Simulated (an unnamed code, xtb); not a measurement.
One start relaxed at several levels (xtb for GFN2-xTB, else the unnamed code in def2-TZVP; the unnamed code runs restricted): Ga(Me)3(NH3) (intended: bonds 3 C–Ga, 9 C–H, 1 Ga–N, 3 H–N), all coordinates scaled by 0.88.

```xyz
17

Ga    -0.0442    -0.0274     0.3314
C     -1.8135     0.2672     0.4291
H     -2.1520     0.7523    -0.3320
H     -2.0345     0.7891     1.2083
H     -2.3147    -0.5526     0.4915
C      1.0623     1.3123     0.7785
H      0.7643     2.1601     0.4320
H      1.9606     1.1688     0.4617
H      1.1208     1.4123     1.7343
C      0.5448    -1.7188     0.4586
H      0.3601    -2.0880     1.3280
H      1.4954    -1.7901     0.3243
H      0.1174    -2.2992    -0.1803
N      0.1980     0.1369    -1.6351
H      1.0548    -0.0227    -1.8354
H     -0.0106     0.9565    -1.9246
H     -0.3090    -0.4566    -2.0704
```
Charge 0, spin multiplicity 1.

Bonds are judged by distance (1.2 times the sum of covalent radii, 1.32 for bridging hydrogen, 1.5 where pieces are held stiffly; atoms across a flat four-ring of two O, N, S or halogen bridges, and doubly bridged s-block atoms, are not joined).

| level | first stationary point | lowering from it (kcal/mol) | final structure | point group | C–Ga bonds (Å) | Ga–N bonds (Å) | C–H bonds (Å) | lowest mode (cm⁻¹) | rough cost (core-s, shared machine) |
|---|---|---|---|---|---|---|---|---|---|
| GFN2-xTB | minimum | 0.0 | same bonds | C3v | 2.038 | 2.246 | 1.094 to 1.095 | 62 | - |
| PBE | minimum | 0.0 | same bonds | C3v | 2.010 | 2.224 | 1.101 | 52 | 1000 |
| PBE0 | minimum | 0.0 | same bonds | C3v | 1.998 | 2.192 | 1.094 | 53 | 2000 |
